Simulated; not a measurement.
Model: Si(100) surface of dimers buckled in the p(2x2) pattern, one row of 4 dimers, 5 layers, bottom layer H-capped and fixed; cell 7.7 x 15.3 Å; H adsorbed; about 6 Å thick over the host's atoms, 24 atoms held; the lower dihydride is canted and the layers over it are shifted sideways by a few tenths of an Å, alike in all states. The numbers are results of PBE-D3(BJ) (plane waves to 420 eV, PAW), not measurements. Sampling: 2x1x1 k points. The slab states are spin-polarised. Slab thickness, cell and mesh are as stated and are not converged limits. Each barrier is the saddle point's height over the relaxed start (climbing-image NEB, finished by a saddle search where needed); no vibrational corrections are included. The program's default check of the saddle order raised no doubt, which doesn't prove first order. The ends were relaxed from one prepared geometry each.

Elementary step: H moves from one Si to another (intradimer).

Start:

```
atom    x (Å)   y (Å)  z (Å)
------  -----  ------  -----
Si(5)   1.049   6.440  6.379
Si(7)   4.692   6.319  6.431
Si(28)  1.772   8.321  7.571
Si(30)  4.167   8.310  7.581
Si(32)  1.046  10.197  6.367
Si(34)  4.683  10.295  6.422
H(56)   4.656   8.296  9.001
```

End:

```
atom    x (Å)   y (Å)  z (Å)
------  -----  ------  -----
Si(5)   1.050   6.412  6.376
Si(7)   4.712   6.284  6.409
Si(28)  1.726   8.312  7.591
Si(30)  4.082   8.311  7.347
Si(32)  1.052  10.205  6.364
Si(34)  4.710  10.336  6.406
H(56)   1.243   8.300  9.009
```

Task: Give the geometry at the top of the path.

Result: 
```
atom    x (Å)  y (Å)  z (Å)
------  -----  -----  -----
Si(5)    1.03   6.29   6.37
Si(7)    4.69   6.19   6.42
Si(28)   1.80   8.30   7.26
Si(30)   4.08   8.30   7.17
Si(32)   1.03  10.32   6.36
Si(34)   4.68  10.42   6.42
H(56)    3.01   8.28   8.60
```
It lies 1.20 eV over the start.

The cell's magnetic moment is 1.0 μB at the start and 1.0 μB at the end. On a denser k mesh the barrier rises by 0.11 eV.
